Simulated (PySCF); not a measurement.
Gas-phase reaction: AlH(CH₃)₂ + CH₂ = Al(CH₃)₃

Computed with PySCF and rigid-rotor harmonic-oscillator thermochemistry at 1 bar. † marks an energy on the PBE0/def2-TZVP geometry and frequencies; other levels use their own. MP2 and CCSD(T) freeze the core. 6-31G* has spherical d functions here. Open shells (unrestricted): CH₂ (multiplicity 3); the rest are closed-shell singlets. B3LYP is the form with VWN-RPA correlation. Methyl groups turn as free rotors in AlH(CH₃)₂, Al(CH₃)₃. AlH(CH₃)₂: computed as isolated molecules; such fragments, hydroxides, amides, oligomers or adducts are transient or little studied in the gas. MP2 isn't extrapolated to the basis-set limit; its ΔH°(298 K) is -436.1 kJ in def2-SVP and -456.9 kJ in def2-TZVPP. CCSD(T) isn't extrapolated to the basis-set limit. The harmonic model lacks anharmonicity and excited electronic states, which grow with temperature; levels with a mode under 35 cm⁻¹ are left out.

ΔH° and ΔS° at 298 K: B3LYP/6-31G* -441 kJ, -159 J/K; BLYP/def2-TZVP† -435 kJ, -158 J/K; CCSD(T)/def2-SVP† -424 kJ, -158 J/K; M06-2X/def2-TZVP† -451 kJ, -158 J/K; MP2/def2-SVP† -436 kJ, -158 J/K.

Q: With the heat capacities included, give log10 K (1 bar) at 500, 1200, 1400, 1800, 2000 K from B3LYP/6-31G*, BLYP/def2-TZVP†, CCSD(T)/def2-SVP†, M06-2X/def2-TZVP†, MP2/def2-SVP†.

A: 
```json
[
 {"T (K)": "500", "B3LYP/6-31G*": "37.7", "BLYP/def2-TZVP†": "37.1", "CCSD(T)/def2-SVP†": "36.0", "M06-2X/def2-TZVP†": "38.8", "MP2/def2-SVP†": "37.2"},
 {"T (K)": "1200", "B3LYP/6-31G*": "10.7", "BLYP/def2-TZVP†": "10.5", "CCSD(T)/def2-SVP†": "10.1", "M06-2X/def2-TZVP†": "11.2", "MP2/def2-SVP†": "10.6"},
 {"T (K)": "1400", "B3LYP/6-31G*": "8.0", "BLYP/def2-TZVP†": "7.8", "CCSD(T)/def2-SVP†": "7.4", "M06-2X/def2-TZVP†": "8.4", "MP2/def2-SVP†": "7.9"},
 {"T (K)": "1800", "B3LYP/6-31G*": "4.4", "BLYP/def2-TZVP†": "4.2", "CCSD(T)/def2-SVP†": "3.9", "M06-2X/def2-TZVP†": "4.7", "MP2/def2-SVP†": "4.3"},
 {"T (K)": "2000", "B3LYP/6-31G*": "3.1", "BLYP/def2-TZVP†": "3.0", "CCSD(T)/def2-SVP†": "2.7", "M06-2X/def2-TZVP†": "3.4", "MP2/def2-SVP†": "3.0"}
]
```
